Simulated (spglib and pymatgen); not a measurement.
## Na₃FeO₃: a form to analyse

The cell below is in an arbitrary setting: basis, origin, orientation and order of atoms are not standard.

```
CELL_PARAMETERS angstrom
      5.72269    12.52721     0.00000
     -3.29554    12.52721     5.24351
      2.42715    12.52721     5.24351
ATOMIC_POSITIONS crystal
  Fe 0.20247 0.44141 0.07704
  Fe 0.87539 0.61433 0.40412
  Fe 0.35961 0.95033 0.08390
  Fe 0.68669 0.77741 0.75682
  Na 0.54678 0.21953 0.27585
  Na 0.36306 0.42060 0.55188
  Na 0.80674 0.36428 0.10820
  Na 0.57722 0.74997 0.24541
  Na 0.98486 0.64177 0.91553
  Na 0.23720 0.86107 0.05594
  Na 0.51854 0.22433 0.91134
  Na 0.75534 0.02746 0.05274
  Na 0.04354 0.16741 0.24960
  Na 0.32488 0.53067 0.10500
  Na 0.01530 0.17221 0.88509
  Na 0.19902 0.97114 0.60906
  O  0.20037 0.61832 0.61188
  O  0.10809 0.01980 0.80268
  O  0.96169 0.45225 0.37164
  O  0.64320 0.93821 0.53764
  O  0.36171 0.77342 0.54906
  O  0.04222 0.07687 0.49996
  O  0.51986 0.31487 0.66098
  O  0.45399 0.37194 0.35826
  O  0.05679 0.89589 0.33290
  O  0.50529 0.49585 0.82804
  O  0.91888 0.45353 0.62330
  O  0.60039 0.93949 0.78930
```

Problem. Find the space group, the conventional cell and the occupied Wyckoff positions.

Solution. Monoclinic, point group 2/m, Pearson symbol mP28; the primitive cell holds 28 atoms. Sites, in one of the equivalent choices of origin:

Space group P2₁/c (No. 14); a = 5.723 Å, b = 12.527 Å, c = 6.193 Å, α = γ = 90.00°, β = 122.15°

```tsv
atom	site	symmetry	x	y	z
Na	4e	1	0.4466	0.2218	0.3039
Na	4e	1	0.4611	0.4848	0.2190
Na	4e	1	0.0684	0.4032	0.3593
Fe	4e	1	0.0820	0.6635	0.2579
O	4e	1	0.0282	0.7718	0.4525
O	4e	1	0.5493	0.1268	0.0461
O	4e	1	0.1807	0.0617	0.3005
```

The structure is the DFT-relaxed one (GGA, GGA+U or r2SCAN) of Materials Project entry mp-30947. Analysis: spglib and pymatgen, 0.01 Å.
